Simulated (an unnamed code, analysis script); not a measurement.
**EuO: bilinear and biquadratic exchange by hand**

One moment of EuO, with its lattice images, was turned under a lock. Fix two constants from two angles, and predict a withheld one.

Calculated with the unnamed code; LDA with U = 6 eV on Eu f (ortho-atomic projectors), PAW set soft_1 (files made for PBE).

### 1. Starting point

The structure is cubic, space group Fm-3m (No. 225). The conventional cell has a = 5.144 Å, b = 5.144 Å, c = 5.144 Å, α = 90.00°, β = 90.00°, γ = 90.00°. Eu has 6 O at 2.57 Å nearest. Nearest to O lie 6 Eu at 2.57 Å. Farther neighbours and most contacts between anions are not listed.

The cell of this run holds 4 atoms, 2 of them with a starting moment; values «a cell» refer to the cell of the run in question.

### 2. One of the runs

input.yaml reads:

```yaml
crystal:
  lattice:
    - [0.0, 2.57195, 2.57195]
    - [2.57195, 0.0, 2.57195]
    - [5.1439, 5.1439, 0.0]
  atoms:
    - { symbol: Eu, position: [0.0, 0.0, 0.0], spin: 6.74, spin_axis: [0.0, 0.0, 1.0] }
    - { symbol: Eu, position: [0.0, 0.0, 0.5], spin: 6.74, spin_axis: [0.0, 0.0, -1.0] }
    - { symbol: O, position: [0.5, 0.5, 0.25] }
    - { symbol: O, position: [0.5, 0.5, 0.75] }
kpoints:
  mp_grid: { grid: [6, 6, 3] }
hamiltonian:
  xc: lda
  hubbard:
    projectors: ortho-atomic
    sites: [{ species: Eu, l: f, u_eff: 6.0 }]
  pseudopotentials: { kind: paw, paw: { folder: soft_1 }, xc_functional: pbe }
scf:
  occupations: { method: fermi_dirac, width: 0.05 }
  max_iter: 120
  convergence: { dr2_threshold: 1.0e-08 }
basis:
  ecutwfc: 420.0
magnetization:
  noncollinear: true
magnetic_configurations:
  lock: { kind: ray, floor_fraction: 0.25 }
  seed: rotate
  angular_fan:
    site: 1
    rotation_axis: [0, 1, 0]
    angles_deg: [0, 30, 60, 90, 135, 180]
checkpoint:
  read: start
```

Command:

```console
$ dft run input.yaml --threads 4 --pin off --max-ram 8192MiB --backend cpu --events-out ev --progress --plain --runs-dir out
```

Numbers of over 12 decimals in the logs are rounded to 6 here.

Log:

```text
[...]
fan1.90                  converged     -18248.1059783                   -19.182     1.43e-3       2.86e-3      0    0     2
  fan1.135                 converged     -18248.1198126                   -33.020     1.04e-3       2.08e-3      0    0     2
  fan1.180                 converged     -18248.1256509                   -38.863     2.31e-8       4.62e-8      0    0     4
  no lower state was looked for behind 7 of the runs: none is made under a magnetisation constraint held to the close
[key lines of the parts left out:]
SCF converged after 14 iterations (10 of them on 56 bands)
Magnetization: |M| = 0.0000 μB,  M = (-0.0000, +0.0000, +0.0000) μB
Free energy (F): -18248.086788 eV
Fermi energy:    12.307780 eV
```

It took 3.2 min on 4 threads of Arm Neoverse V1, shared host; peak memory 0.89 GiB; 13 min of CPU time.

### 3. The energies

The batch turns atom 1 of the input (counted from 0, Eu) about y, from the antiferromagnetic reference. Energies are those of the cell, corrected to the locked directions.

| angle θ (°) | E (meV) | turned moment (μB) |
| --- | --- | --- |
| 0 | 0.00 | 6.739 |
| 30 | ? | 6.739 |
| 60 | -9.57 | 6.741 |
| 90 | -19.18 | 6.744 |
| 135 | -33.02 | 6.747 |
| 180 | -38.86 | 6.749 |

Wanted: E at 30°.

### 4. Two constants

A bilinear term goes as cos θ and a biquadratic one as cos²θ, so E(θ) = A (1 − cos θ) + B sin²θ. At 180° the sine vanishes: A = E(180°)/2 = -38.86/2 = -19.430 meV. At 90°, E = A + B, so B = -19.18 − (-19.430) = 0.250 meV.

| θ (°) | from A and B (meV) | computed (meV) |
| --- | --- | --- |
| 60 | -9.53 | -9.57 |
| 135 | -33.04 | -33.02 |

At 30°: -19.430 × 0.1340 + (0.250) × 0.2500 = -2.541 meV.

### 5. Results

- A: -19.4 meV
- B: 0.25 meV
- predicted at 30°: -2.54 meV
- computed at 30°: -2.56 meV

In words: The two constants predict -2.541 meV, and the batch gave -2.56 meV. |B| is 1.3 % of |A|, so a Heisenberg term carries nearly all. A < 0: the reversed state lies lower than the reference. With two magnetic atoms a cell and E = −Σ J e·e over ordered pairs, A = 2 s J_sum with s = -1 for the reference, so the couplings of one atom to all images of the other sum to 9.71 meV. Couplings of the turned atom to its own images don't enter, and spin–orbit coupling is switched off. The collinear run carried on was not the lowest order.

[Logs and program files are shortened in this print: banners, set-up blocks, solver, clock and traceback lines can be left out without a mark of their own.]

[Logs are printed without paths, hosts, clocks, repeated set-up lines and the standing remarks that a program may print on its own settings, such as how far it seeks lower states.]

[Hosts, paths, dates, database ids (printed as entryN), source tags and the programs' standing remarks are cut or masked in the printed files.]
